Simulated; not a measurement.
# O on Ag(111): change of the work function, part 3 of 4

How does O on the fcc site change the work function of Ag(111) as the layer fills?

Plane-wave DFT, PBE, built-in PAW.

So far, work function, upper face (eV): step 2 (the clean slab) 4.47; step 3 (37 atoms, coverage 0.111 ML, cell 3x3) 5.05.

## 4. Adsorbate added, k-mesh 6×6×1, coverage 0.25 ML

System of this step: Ag16O (O/Ag(111)). The cell holds 17 atoms: 16 Ag and 1 O. Cell: a = 5.784 Å, b = 5.784 Å, c = 26.552 Å, α = 90.0°, β = 90.0°, γ = 60.0°. Vacuum lies along c.

Another coverage, to see how the dipoles act on each other as their distance changes.

The input, input.yaml:

```yaml
crystal:
  lattice:
    - [5.7841334702, 1.0e-10, 0.0]
    - [2.892066735, 5.0092065241, 0.0]
    - [0.0, 0.0, 26.552361755]
  atoms:
    - { symbol: Ag, position: [0.0, 0.0, 0.3389528993] }
    - { symbol: Ag, position: [0.1666666667, 0.1666666667, 0.4278851993] }
    - { symbol: Ag, position: [0.3333333333, 0.3333333333, 0.5178463277] }
    - { symbol: Ag, position: [0.0, 0.0, 0.6086555091] }
    - { symbol: Ag, position: [0.0, 0.5, 0.3389528993] }
    - { symbol: Ag, position: [0.1666666667, 0.6666666667, 0.4278851993] }
    - { symbol: Ag, position: [0.3333333333, 0.8333333333, 0.5178463277] }
    - { symbol: Ag, position: [0.0, 0.5, 0.6086555091] }
    - { symbol: Ag, position: [0.5, 0.0, 0.3389528993] }
    - { symbol: Ag, position: [0.6666666667, 0.1666666667, 0.4278851993] }
    - { symbol: Ag, position: [0.8333333333, 0.3333333333, 0.5178463277] }
    - { symbol: Ag, position: [0.5, 0.0, 0.6086555091] }
    - { symbol: Ag, position: [0.5, 0.5, 0.3389528993] }
    - { symbol: Ag, position: [0.6666666667, 0.6666666667, 0.4278851993] }
    - { symbol: Ag, position: [0.8333333333, 0.8333333333, 0.5178463277] }
    - { symbol: Ag, position: [0.5, 0.5, 0.6086555091] }
    - { symbol: O, position: [0.1666666667, 0.1666666667, 0.6610471007] }
kpoints:
  mp_grid: { grid: [6, 6, 1] }
hamiltonian:
  xc: pbe
scf:
  occupations: { method: fermi_dirac, width: 0.1 }
  convergence: { dr2_threshold: 1.0e-08 }
efield:
  axis: 3
  dipole_correction: true
  ramp_position: 0.97
  ramp_width: 0.06
relax:
  f_tol: 0.02
  max_steps: 60
  constraints: [{ sites: [0, 1, 4, 5, 8, 9, 12, 13] }]
output:
  dos: { projected: true, e_range: [-8, 4] }
  write_potential: true
  write_density: true
  volumetric_format: npy
  elf: true
```

Started as:

```
dft run input.yaml --threads 8 --pin off --max-ram 16384MiB --backend cpu --events-out ev --progress --plain --runs-dir out
```

Numbers of over 12 decimals in the logs are rounded to 6 here.

What it wrote:

```text
[...]
Crystal: 17 atoms, lattice volume = 769.326 Å³
Basis set: ecut = 420 eV, 15137 PW (Γ), exchange–correlation on 80×80×360 points (8 copies of the dense FFT grid, shifted against one another)
Bands: 186, of which v1, the nominal top of the filled ones, is band 155 counted from 1 (154 counted from 0)
Symmetry: 6 space group operations
[...]
k-points: 7 of 36 (time reversal used)
[...]
SCF iter   1: F=—  HF=-122011.331327 eV  |F-HF|=—  |Δ(HF+E_count)|=         —  Δρ=4.15e-3  dr2=5.95e-1  ethr=1.77e-3  p=-0.262 e·Å  D=-6.16e-2 V/Å  ΔV_dip=1.63 eV  dr2_dipole=1.80e-1  V_vac-E_F(+/−)=6.00/4.36 eV  ⟨swp⟩=6.6  Hψ=5098  notcnv=0  defer=103
[...]
SCF iter   9: F=-122011.331739 eV  HF=-122011.331739 eV  |F-HF|=2.04e-8  |Δ(HF+E_count)|=   6.40e-8  Δρ=4.84e-7  dr2=2.02e-9  ethr=3.23e-12  p=-0.228 e·Å  D=-5.37e-2 V/Å  ΔV_dip=1.43 eV  dr2_dipole=2.98e-10  V_vac-E_F(+/−)=5.92/4.49 eV  ⟨swp⟩=17.9  Hψ=10032  notcnv=0
SCF 1 converged in 9 iterations: F = -122011.331739 eV  dr2 = 2.02e-9
[...]
relax step   1: F+E_penalty+E_count = -122011.33173861 eV  Δ(F+E_penalty+E_count) = +0.000e0 eV  max|allowed force component| = 5.822e-1 eV/Å  Δτ_max = 0.0000 Å  (9 SCF iters, accepted)
[...]
SCF iter   9: F=-122011.400793 eV  HF=-122011.400793 eV  |F-HF|=9.84e-8  |Δ(HF+E_count)|=   1.03e-7  Δρ=5.20e-7  dr2=1.44e-9  ethr=3.23e-12  p=-0.209 e·Å  D=-4.91e-2 V/Å  ΔV_dip=1.30 eV  dr2_dipole=5.05e-11  V_vac-E_F(+/−)=5.80/4.49 eV  ⟨swp⟩=14.3  Hψ=8711  notcnv=0
SCF 2 converged in 9 iterations: F = -122011.400793 eV  dr2 = 1.44e-9
relax step   2: F+E_penalty+E_count = -122011.40079344 eV  Δ(F+E_penalty+E_count) = -6.905e-2 eV  max|allowed force component| = 4.823e-1 eV/Å  Δτ_max = 0.1081 Å  (9 SCF iters, accepted)
SCF iter   1: F=—  HF=-122011.436718 eV  |F-HF|=—  |Δ(HF+E_count)|=         —  Δρ=8.67e-4  dr2=1.73e-2  ethr=4.05e-5  p=-0.209 e·Å  D=-4.91e-2 V/Å  ΔV_dip=1.30 eV  dr2_dipole=6.43e-3  V_vac-E_F(+/−)=5.79/4.49 eV  ⟨swp⟩=3.0  Hψ=2415  notcnv=0  defer=127
[...]
SCF iter   8: F=-122011.434902 eV  HF=-122011.434902 eV  |F-HF|=5.38e-8  |Δ(HF+E_count)|=   5.12e-8  Δρ=4.63e-7  dr2=1.44e-9  ethr=3.23e-12  p=-0.197 e·Å  D=-4.63e-2 V/Å  ΔV_dip=1.23 eV  dr2_dipole=4.78e-11  V_vac-E_F(+/−)=5.72/4.49 eV  ⟨swp⟩=14.3  Hψ=8792  notcnv=0
SCF 3 converged in 8 iterations: F = -122011.434902 eV  dr2 = 1.44e-9
relax step   3: F+E_penalty+E_count = -122011.43490237 eV  Δ(F+E_penalty+E_count) = -3.411e-2 eV  max|allowed force component| = 5.377e-2 eV/Å  Δτ_max = 0.0304 Å  (8 SCF iters, accepted)
SCF iter   1: F=—  HF=-122011.435851 eV  |F-HF|=—  |Δ(HF+E_count)|=         —  Δρ=2.64e-4  dr2=6.17e-4  ethr=6.62e-6  p=-0.197 e·Å  D=-4.63e-2 V/Å  ΔV_dip=1.23 eV  dr2_dipole=8.60e-5  V_vac-E_F(+/−)=5.72/4.49 eV  ⟨swp⟩=2.4  Hψ=2285  notcnv=0  defer=126
[...]
SCF iter   7: F=-122011.435839 eV  HF=-122011.435839 eV  |F-HF|=2.09e-8  |Δ(HF+E_count)|=   2.21e-8  Δρ=3.49e-7  dr2=8.08e-10  ethr=3.23e-12  p=-0.196 e·Å  D=-4.60e-2 V/Å  ΔV_dip=1.22 eV  dr2_dipole=4.97e-11  V_vac-E_F(+/−)=5.71/4.49 eV  ⟨swp⟩=11.9  Hψ=8410  notcnv=0
SCF 4 converged in 7 iterations: F = -122011.435839 eV  dr2 = 8.08e-10
relax step   4: F+E_penalty+E_count = -122011.43583929 eV  Δ(F+E_penalty+E_count) = -9.369e-4 eV  max|allowed force component| = 6.268e-3 eV/Å  Δτ_max = 0.0105 Å  (7 SCF iters, accepted)
[...]
WARN: The output density's exchange-correlation potential varies sharply where the density is thin. Do not read a vacuum level from v_tot or v_xc, or from such a field of the output density. On a cell that repeats whose density bears no net charge and no dipole along the vacuum's axis use v_es (v_loc + v_h of the components); under efield.dipole_correction with no amplitude use v_es + v_field, which holds any externa [...]
SCF converged after 7 iterations
Free energy (F): -122011.435839 eV
[...]
Internal energy: -122011.237513 eV  (E = F + TS)
E sigma→0 (E₀):  -122011.336676 eV
Entropy (-TS):   -0.198326 eV (-11.666 meV/atom)
Fermi energy:    2.967024 eV
Dipole field:    D = -0.046000 V/Å  (p = -0.195571 e·Å, saw-weighted, corrected)
Work function:   Φ+ = 5.7130 eV   Φ− = 4.4916 eV
[...]
--- Forces (eV/Å), atoms counted from 1 ---
  atom   1  Ag    -0.02239423    -0.01292932    -0.14851173
  atom   2  Ag     0.00000000     0.00000000     0.12483545
  atom   3  Ag    -0.00121484    -0.00070139     0.00333515
  atom   4  Ag    -0.00289987    -0.00167424     0.00209130
  atom   5  Ag    -0.00000000     0.02585863    -0.14851173
  atom   6  Ag    -0.07760735     0.04480663     0.14131856
  atom   7  Ag    -0.00000000     0.00140277     0.00333515
  atom   8  Ag    -0.00000000     0.00334848     0.00209130
  atom   9  Ag     0.02239423    -0.01292932    -0.14851173
  atom  10  Ag     0.00000000    -0.08961325     0.14131856
  atom  11  Ag     0.00121484    -0.00070139     0.00333515
  atom  12  Ag     0.00289987    -0.00167424     0.00209130
  atom  13  Ag    -0.00000000     0.00000000    -0.10527127
  atom  14  Ag     0.07760735     0.04480663     0.14131856
  atom  15  Ag    -0.00000000    -0.00000000    -0.00418336
  atom  16  Ag     0.00000000     0.00000000    -0.00626784
  atom  17  O     -0.00000000    -0.00000000    -0.00381252
  max |Σ_I F_I| component: 2.77e-7 eV/Å
--- Band table (eV; the first three rows and the last of 7) ---
  k-point 0: bands = [... 151 lower, 2.3110, 3.2029, 3.2029, 3.2498, 3.6532, 3.9686, 3.9686, 4.0670, ... 27 higher]
  k-point 1: bands = [... 151 lower, 1.9040, 2.5694, 2.8293, 2.9840, 3.0519, 3.7665, 3.7874, 4.1143, ... 27 higher]
  k-point 2: bands = [... 151 lower, 1.7412, 2.1171, 2.7692, 2.8040, 3.1329, 3.3938, 3.7228, 4.0172, ... 27 higher]
  k-point 6: bands = [... 151 lower, 1.2900, 1.5778, 1.8951, 2.5074, 2.8926, 3.4577, 4.6237, 4.7313, ... 27 higher]
--- Relaxed structure (4 steps of the walk, 4 accepted, 0 SCFs on fresh bases) ---
  F+E_penalty+E_count = -122011.43583929 eV   max|allowed force component| = 6.268e-3 eV/Å
  atoms:
[...]
- { symbol: Ag, position: [0.166667, 0.166667, 0.4278851993] }
    - { symbol: Ag, position: [0.332772, 0.332772, 0.517464] }
    - { symbol: Ag, position: [-0.00594113, -0.00594113, 0.610265] }
    - { symbol: Ag, position: [0.0, 0.500000, 0.338953] }
    - { symbol: Ag, position: [0.166667, 0.666667, 0.4278851993] }
    - { symbol: Ag, position: [0.332772, 0.834455, 0.517464] }
    - { symbol: Ag, position: [-0.00594113, 0.511882, 0.610265] }
    - { symbol: Ag, position: [0.5, -1.7959490104895715e-17, 0.338953] }
    - { symbol: Ag, position: [0.666667, 0.166667, 0.4278851993] }
    - { symbol: Ag, position: [0.834455, 0.332772, 0.517464] }
    - { symbol: Ag, position: [0.511882, -0.00594113, 0.610265] }
    - { symbol: Ag, position: [0.500000, 0.500000, 0.338953] }
    - { symbol: Ag, position: [0.666667, 0.666667, 0.4278851993] }
    - { symbol: Ag, position: [0.833333, 0.833333, 0.520882] }
    - { symbol: Ag, position: [0.500000, 0.500000, 0.604933] }
    - { symbol: O, position: [0.166667, 0.166667, 0.656784] }
```

It took 52 s on 8 threads of Arm Neoverse V2, shared host; peak memory 4.9 GiB; 6.8 min of CPU time.

Step by step:

```tsv
step	energy less that of the first step (eV)	largest force component (eV/Å)
1	0.0000	0.5822
2	-0.0691	0.4823
3	-0.1032	0.0538
4	-0.1041	0.0063
```

Forces are held to the 6 operations that the run works with; a distortion that breaks them can't arise in this run.

The atoms that moved most (Å):

```tsv
atom	dx	dy	dz	length
O17	0.000	0.000	-0.113	0.113
Ag16	0.000	0.000	-0.099	0.099
Ag15	0.000	0.000	0.081	0.081
Ag4	-0.052	-0.030	0.043	0.073
Ag12	0.052	-0.030	0.043	0.073
Ag8	0.000	0.060	0.043	0.073
Ag3	-0.005	-0.003	-0.010	0.012
Ag7	0.000	0.006	-0.010	0.012
```

The relaxed structure:

```cif
data_structure
_symmetry_space_group_name_H-M 'P 1'
_symmetry_Int_Tables_number 1
_cell_length_a 5.7841
_cell_length_b 5.7841
_cell_length_c 26.5524
_cell_angle_alpha 90.000
_cell_angle_beta 90.000
_cell_angle_gamma 60.000
_cell_volume 769.33
loop_
_atom_site_label
_atom_site_type_symbol
_atom_site_fract_x
_atom_site_fract_y
_atom_site_fract_z
_atom_site_occupancy
Ag1 Ag 0.00000 0.00000 0.33895 1
Ag2 Ag 0.16667 0.16667 0.42789 1
Ag3 Ag 0.33277 0.33277 0.51746 1
Ag4 Ag 0.99406 0.99406 0.61027 1
Ag5 Ag 0.00000 0.50000 0.33895 1
Ag6 Ag 0.16667 0.66667 0.42789 1
Ag7 Ag 0.33277 0.83446 0.51746 1
Ag8 Ag 0.99406 0.51188 0.61027 1
Ag9 Ag 0.50000 0.00000 0.33895 1
Ag10 Ag 0.66667 0.16667 0.42789 1
Ag11 Ag 0.83446 0.33277 0.51746 1
Ag12 Ag 0.51188 0.99406 0.61027 1
Ag13 Ag 0.50000 0.50000 0.33895 1
Ag14 Ag 0.66667 0.66667 0.42789 1
Ag15 Ag 0.83333 0.83333 0.52088 1
Ag16 Ag 0.50000 0.50000 0.60493 1
O17 O 0.16667 0.16667 0.65678 1
```

Numbers from this step:

| Item | Value |
| --- | --- |
| energy at zero smearing | -122011.3367 eV |
| work function, upper face | 5.713 eV |
| work function, lower face | 4.492 eV |
| dipole along the normal | -0.1956 e·Å |
| step between the vacuum levels | 1.221 eV |

The density of states has structure finer than the step of the table below, so its rows give means over 0.25 eV, whole bins alone (the curve runs from -8 to 1.98 eV). Peaks (eV: height): -5.230: 72.4, -5.050: 70.4, -4.570: 84.5, -4.480: 71.4, -3.520: 70.4, -3.040: 79.7, -2.980: 73.8.

The density of states by energy, zero at the Fermi level; means over each step:

```tsv
energy (eV)	density of states (states/eV a cell)
-7.50	0
-7.25	0.429
-7.00	1.16
-6.75	1.31
-6.50	1.54
-6.25	4.57
-6.00	26.5
-5.75	49.3
-5.50	41.6
-5.25	44.8
-5.00	35.5
-4.75	38.6
-4.50	61.5
-4.25	48.5
-4.00	47.9
-3.75	54.2
-3.50	55.4
-3.25	51.2
-3.00	64.4
-2.75	19.3
-2.50	5.91
-2.25	2.52
-2.00	6.49
-1.75	4.71
-1.50	9.33
-1.25	9.39
-1.00	4.46
-0.75	2.95
-0.50	4.05
-0.25	6.16
0.00	6.30
0.25	4.02
0.50	1.50
0.75	6.97
1.00	4.22
1.25	6.12
1.50	5.47
1.75	4.42
```

Projected DOS per atom over height of the atomic layer and energy from the Fermi level. Layers: Ag4 Ag4 Ag4 Ag4 O from below.

Values in states/eV, 22 rows by 5 columns, each cell a mean:
```
0.13 0.18 0.19 0.15 0.12
0.20 0.19 0.19 0.22 0.30
0.28 0.21 0.21 0.30 0.38
0.07 0.07 0.06 0.08 0.15
0.31 0.33 0.26 0.27 0.66
0.27 0.20 0.23 0.22 0.79
0.20 0.15 0.14 0.21 1.05
0.31 0.28 0.21 0.66 2.85
0.21 0.22 0.33 0.41 1.04
0.21 0.17 0.19 0.30 0.28
1.90 1.95 1.98 1.91 0.25
3.90 3.23 3.04 3.69 0.38
3.91 2.64 3.01 3.55 0.54
3.71 2.49 2.67 3.06 0.49
3.41 3.65 3.54 2.91 0.68
2.23 2.24 2.65 2.86 1.34
2.56 3.34 2.96 2.25 0.60
0.92 2.80 2.45 1.14 0.53
0.07 0.23 0.22 0.07 0.02
0.04 0.13 0.11 0.02 0.01
0.01 0.04 0.03 0.01 0.00
0.00 0.00 0.00 0.00 0.00
```
Columns: height of the atomic layer (Å) from 9 to 17.4 (not evenly spaced); rows upwards: energy from the Fermi level (eV) from -7.96 to 1.95.

Electrostatic potential energy in the ca plane at fractional y = 0.167, with atoms of Ag and O within 0.2 Å of it. With pseudopotentials it is smooth inside the atoms' cores, unlike the true potential.

Ten even steps from '0' (-30 eV) to '9' (9 eV), each cell a mean:
```
44688888888864468886457899999999999999999999
44688888888864468876457899999999999999999999
66788744578876678887668899999999999999999999
88887300148888889988888999999999999999999999
88986100027898899998889999999999999999999999
88887200037888889998888999999999999999999999
77888521368887788988778999999999999999999999
55788876788865578886557899999999999999999999
34688888888853468875447899999999999999999999
55788876788865578887568899999999999999999999
77888521368887788988888558999999999999999999
88887200037888889999884003999999999999999999
88986100027888899999982002999999999999999999
88887300148888889998886216999999999999999999
66788744578876678887778889999999999999999999
```
Columns run along c (16.0 Å, from fractional 0.33 to 0.93 of the cell; values clipped at the 3rd and 97th percentile), rows up along a (5.8 Å). Atoms in or near the plane, at fractional coordinates: Ag at (0.43, 0.17), Ag at (0.43, 0.67), O at (0.66, 0.17).

ELF in the ca plane at fractional y = 0.167, with atoms of Ag and O within 0.2 Å of it. It is the smooth field of the valence electrons, not physical close to the nuclei.

Ten even steps from '0' (0.00) to '9' (0.83), each cell a mean:
```
43221122222234431123331122100000000000000000
43221122222234421123432110000000000000000000
22211234321222221122322110000000000000000000
22222467632222211112222110000000000000000000
22222589752222211112221100000000000000000000
22222578742222211112222110000000000000000000
22222355432222221112222110000000000000000000
33221222221223321123332110000000000000000000
44221111122234431123432111000000000000000000
33221222222223321122321354310000000000000000
22222355432222221111125898631000000000000000
22222578742222211111148789852000000000000000
22222589752222211111158669952000000000000000
22222467632222211111137999841000000000000000
22221234322222221112213677520000000000000000
```
Columns run along c (16.0 Å, from fractional 0.33 to 0.93 of the cell), rows up along a (5.8 Å). Atoms in or near the plane, at fractional coordinates: Ag at (0.43, 0.17), Ag at (0.43, 0.67), O at (0.66, 0.17).

Valence density in the ca plane at fractional y = 0.167, with atoms of Ag and O within 0.2 Å of it. It is the smooth field of the valence electrons, not physical close to the nuclei.

Ten steps, logarithmic in the rise over the least value, from '0' (0 e/Å³) to '9' (18 e/Å³), each cell a mean:
```
44311112111134431123432110000000000000000000
44211112111134431123432100000000000000000000
32211244421123321112321000000000000000000000
11112578742111111111111000000000000000000000
11113699852111110011110000000000000000000000
11112689852111111011111000000000000000000000
22112366531112211112221000000000000000000000
43211123211123321123432100000000000000000000
44311111111234431123442100000000000000000000
33211123211124321112332211000000000000000000
22112366531122211111223443100000000000000000
11112689852111110001124675200000000000000000
11113699852111110001125776200000000000000000
11112578742111111011124564200000000000000000
33211244321123321112222322000000000000000000
```
Columns run along c (16.0 Å, from fractional 0.33 to 0.93 of the cell), rows up along a (5.8 Å). Atoms in or near the plane, at fractional coordinates: Ag at (0.43, 0.17), Ag at (0.43, 0.67), O at (0.66, 0.17).

The relaxation took 4 steps and lowered the energy by 0.10 eV; the largest force on the free atoms ends at 0.0063 eV/Å.

By hand: a sheet of dipoles makes a step −p/(ε₀A) in the electron's potential. With e/ε₀ = 180.95 V·Å, p = -0.1956 e·Å and A = 28.97 Å², that is −180.95 × (-0.1956) / 28.97 = +1.221 eV, and the two vacuum levels of the run differ by +1.221 eV.

The covered face has 5.71 eV, +1.24 eV against the clean one; the bare back face has moved by +0.04 eV, a measure of how thin the slab is.

## 5. Adsorbate added, k-mesh 6×6×1, coverage 0.5 ML

System of this step: Ag8O (O/Ag(111)). The cell holds 18 atoms: 16 Ag and 2 O. Its edges and angles: a = 5.784 Å, b = 5.784 Å, c = 26.552 Å, α = 90.0°, β = 90.0°, γ = 60.0°. Vacuum lies along c.

Another coverage, to see how the dipoles act on each other as their distance changes.

input.yaml: that of step 4 with these lines changed.

```diff
@@ -23,2 +23,3 @@
     - { symbol: O, position: [0.1666666667, 0.1666666667, 0.6610471007] }
+    - { symbol: O, position: [0.6666666667, 0.1666666667, 0.6610471007] }
 kpoints:
```

What it wrote:

```text
[...]
Crystal: 18 atoms, lattice volume = 769.326 Å³
Basis set: ecut = 420 eV, 15137 PW (Γ), exchange–correlation on 80×80×360 points (8 copies of the dense FFT grid, shifted against one another)
Bands: 190, of which v1, the nominal top of the filled ones, is band 158 counted from 1 (157 counted from 0)
Symmetry: 4 space group operations
[...]
- { symbol: Ag, position: [-0.0033723, 0.506745, 0.606286] }
[...]
- { symbol: Ag, position: [0.500000, 0.5, 0.3389528993] }
    - { symbol: Ag, position: [0.666667, 0.666667, 0.427885] }
    - { symbol: Ag, position: [0.832459, 0.835082, 0.519568] }
    - { symbol: Ag, position: [0.496628, 0.506745, 0.606286] }
    - { symbol: O, position: [0.161430, 0.177139, 0.655446] }
    - { symbol: O, position: [0.661430, 0.177139, 0.655446] }
[key lines of the parts left out:]
SCF converged after 10 iterations
Free energy (F): -122575.680511 eV
Fermi energy:    2.696208 eV
Dipole field:    D = -0.084257 V/Å  (p = -0.358225 e·Å, saw-weighted, corrected)
Work function:   Φ+ = 6.7557 eV   Φ− = 4.5185 eV
```

Run time: 2.5 min. Hardware: 8 threads; peak memory 6 GiB.

(Continued in part 4 of 4.)

[Logs are printed without paths, hosts, clocks, repeated set-up lines and the standing remarks that a program may print on its own settings, such as how far it seeks lower states.]

[Hosts, paths, dates, database ids (printed as entryN), source tags and the programs' standing remarks are cut or masked in the printed files.]

[Maps of the electrostatic potential energy from the program leave out the sawtooth potential of an applied field or a dipole correction, so their vacuum need not be flat; planar profiles and work functions include it.]

[The density of states shown here was stored with 400 of the rows of the run's finer table, so its peaks can read low, often by over a quarter, or be missed, and its means over a window can be off by a tenth or more.]
